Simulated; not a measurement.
Output of an unnamed-code run (abridged):

```
WARN dft: RAYON_NUM_THREADS=1 ignored (pool sized by the plan → 1); use --threads N
scf.n_bands auto-derived: 33 (N_el = 52.0; filled up to band 26; 32 by the electrons, moments and atoms)
Pseudopotentials: kind: paw
Pseudopotential: Tl, paw, valence charge 13
Pseudopotential: Ga, paw, valence charge 13
Crystal: 4 atoms, lattice volume = 116.587 Å³
Basis set: ecut = 420 eV, 2229 PW (Γ), exchange–correlation on 80×80×80 points (8 copies of the dense FFT grid, shifted against one another)
Bands: 33, of which v1, the nominal top of the filled ones, is band 26 counted from 1 (25 counted from 0)
Symmetry: 48 space group operations
Space group: Fm-3m (ITA 225), of the structure as read, at distance tolerance 4.9e-5 Å
k-points: 10 of 125
PAW frozen core: Tl, regenerated for the run's functional, and the local potential with it
PAW frozen core: Ga, regenerated for the run's functional, and the local potential with it
Initial density: superposition of atomic densities (chi_scale 0.1, normalization cell, long waves kept (reshape's long-wave potential 0.00 eV rms))
Initial wavefunctions: pseudopotential atomic-orbital guess
Eigensolver: davidson
Functional: x = pbesol(κ = 0.804, μ = 0.12345679012345678), c = pbesol(β = 0.046)
SCF iter   1: F=—  HF=-37635.922555 eV  |F-HF|=—  |Δ(HF+E_count)|=         —  Δρ=1.50e-2  dr2=4.19e-1  ethr=3.10e-3  ⟨swp⟩=6.4  Hψ=1329  notcnv=0
all-band conjugate gradients solve this SCF's bands
preconditioner: auto → Kerker (q_TF=auto, 2.385 Å⁻¹)
SCF iter   2: F=—  HF=-37635.791221 eV  |F-HF|=—  |Δ(HF+E_count)|=   1.31e-1  Δρ=7.57e-3  dr2=1.18e-1  ethr=8.06e-4  ⟨swp⟩=2.0  Hψ=711  notcnv=0  defer=1
SCF iter   3: F=—  HF=-37635.756128 eV  |F-HF|=—  |Δ(HF+E_count)|=   3.51e-2  Δρ=3.98e-3  dr2=3.19e-2  ethr=2.26e-4  ⟨swp⟩=3.0  Hψ=586  notcnv=0  defer=1
SCF iter   4: F=—  HF=-37635.745941 eV  |F-HF|=—  |Δ(HF+E_count)|=   1.02e-2  Δρ=1.45e-3  dr2=1.62e-3  ethr=6.14e-5  ⟨swp⟩=2.0  Hψ=590  notcnv=0  defer=1
SCF iter   5: F=—  HF=-37635.746319 eV  |F-HF|=—  |Δ(HF+E_count)|=   3.78e-4  Δρ=3.04e-4  dr2=8.54e-5  ethr=3.11e-6  ⟨swp⟩=2.0  Hψ=572  notcnv=0  defer=1
SCF iter   6: F=—  HF=-37635.746327 eV  |F-HF|=—  |Δ(HF+E_count)|=   7.93e-6  Δρ=5.99e-5  dr2=4.05e-6  ethr=1.64e-7  ⟨swp⟩=2.1  Hψ=587  notcnv=0  defer=1
SCF iter   7: F=—  HF=-37635.746328 eV  |F-HF|=—  |Δ(HF+E_count)|=   1.71e-6  Δρ=1.71e-5  dr2=5.22e-7  ethr=7.80e-9  ⟨swp⟩=2.0  Hψ=571  notcnv=0  defer=1
SCF iter   8: F=-37635.746328 eV  HF=-37635.746328 eV  |F-HF|=8.37e-10  |Δ(HF+E_count)|=   2.96e-8  Δρ=4.09e-6  dr2=1.13e-8  ethr=1.92e-10  ⟨swp⟩=5.8  Hψ=1364  notcnv=0
SCF 1 converged in 8 iterations: F = -37635.746328 eV  dr2 = 1.13e-8
SCF converged after 8 iterations
Free energy (F): -37635.746328 eV
Harris-Foulkes:  -37635.746328 eV  (|F-HF|=8.37e-10)
Internal energy: -37635.554678 eV  (E = F + TS)
E sigma→0 (E₀):  -37635.650503 eV
Entropy (-TS):   -0.191651 eV (-47.913 meV/atom)
Fermi energy:    8.632153 eV
--- Per-component energies (eV) ---
  E_band       = -77.210775
  E_kinetic    = 907.254193
  E_local      = -4011.839037  (includes V_loc(G=0)·N_el)
  E_nonlocal   = 851.593626
  E_hartree    = 1855.400271
  E_xc         = -615.528078
  E_vxc        = -425.091890  (∫ρ·V_xc dr)
  E_paw        = -32055.278289  (= ΣΔE_a)
  E_vpaw       = -1109.926352  (= ΣTr[D̂ρ^β])
  E_aug_tail   = -0.000341  (compensation charges beyond the density's cutoff)
  E_ewald      = -4568.134999
  E_core_change = 0.977977  (= ΣΔE_core)
  E_smearing   = -0.191651  (= −TS)
  E_closure    = 0.000000  (closes the sum)
  Σ components = -37635.746328   (vs F -37635.746328, Δ=0.00e0)
--- Forces (eV/Å), atoms counted from 1 ---
  atom   1  Tl     0.00000000     0.00000000    -0.00000000
   [... zero for the other atoms too ...]
  max |Σ_I F_I| component: 2.17e-19 eV/Å
--- Stress (GPa, compression-positive) ---
       -2.592931       0.000000       0.000000
        0.000000      -2.592931       0.000000
        0.000000       0.000000      -2.592931
  P = ⅓ Tr σ = -2.5929 GPa (-25.929 kbar)
  The stress holds the Pulay correction. Without it, at fixed plane waves, as pw.x and ABINIT print it: P = -2.6078 GPa
--- Band table (eV; the first three rows and the last of 10) ---
  k-point 0: bands = ["-5.9825", "-5.9825", "-5.9825", "-5.9758", "-5.9758", "-2.7334", "-2.7334", "-2.6675", "-2.6675", "-2.6675", "-2.5466", "-2.5466", "-2.5466", "-2.2863", "-2.2863", "-2.2508", "-2.2508", "-2.2023", "-2.2023", "-2.2023", [...]
  k-point 1: bands = ["-5.9828", "-5.9824", "-5.9824", "-5.9754", "-5.9754", "-2.7109", "-2.7073", "-2.7073", "-2.6918", "-2.6918", "-2.5059", "-2.5059", "-2.4614", "-2.3052", "-2.3052", "-2.2839", "-2.2839", "-2.2705", "-2.1877", "-2.1877", [...]
  k-point 2: bands = ["-5.9833", "-5.9823", "-5.9823", "-5.9747", "-5.9747", "-2.7416", "-2.7416", "-2.7074", "-2.6111", "-2.6111", "-2.4549", "-2.4549", "-2.4446", "-2.3899", "-2.3899", "-2.3409", "-2.2993", "-2.2993", "-2.1768", "-2.1768", [...]
  k-point 9: bands = ["-5.9835", "-5.9828", "-5.9820", "-5.9753", "-5.9741", "-2.7534", "-2.7470", "-2.7150", "-2.6529", "-2.5824", "-2.5054", "-2.4556", "-2.4246", "-2.3955", "-2.3794", "-2.3213", "-2.3199", "-2.2420", "-2.2115", "-2.1372", [...]
```

The structure:

```xyz
4
Lattice="0.0000 3.8774 3.8774 3.8774 0.0000 3.8774 3.8774 3.8774 0.0000" Properties=species:S:1:pos:R:3 pbc="T T T"
Tl     1.9387     1.9387     1.9387
Tl     5.8161     5.8161     5.8161
Tl     3.8774     3.8774     3.8774
Ga     0.0000     0.0000     0.0000
```

Problem. Reconstruct the input of this run.

Solution. Other spellings and defaults could give the same log, and not every line can be read from it. The input that was run (DFT, PBEsol, plane waves, PAW files made with PBE):

Input for a build of the unnamed code from before 0.2:
```yaml
# Tl3Ga
crystal:
  lattice:
    - [0.00000000, 3.87739000, 3.87739000]
    - [3.87739000, 0.00000000, 3.87739000]
    - [3.87739000, 3.87739000, 0.00000000]
  atoms:
    - { symbol: Tl, position_ang: [1.93869500, 1.93869500, 1.93869500] }
    - { symbol: Tl, position_ang: [5.81608500, 5.81608500, 5.81608500] }
    - { symbol: Tl, position_ang: [3.87739000, 3.87739000, 3.87739000] }
    - { symbol: Ga, position_ang: [0.00000000, 0.00000000, 0.00000000] }
basis:
  ecutwfc: 420.0 eV
kpoints:
  mp_grid: { grid: [5, 5, 5] }
hamiltonian:
  xc: pbesol
  pseudopotentials: { paw: { folder: ./paw }, kind: paw }
scf:
  occupations: { method: fermi_dirac, width: 0.136 eV }
output:
  forces: true
  eigenvalues: true
  stress: true
```

The starting cell comes from a database of computed structures (which also holds hypothetical and non-ambient phases and stackings), without a prior relaxation at this level. Spin-orbit coupling is off. The unnamed code's pressure includes its estimate of the finite-basis (Pulay) stress.

The unnamed code is a first-principles code.
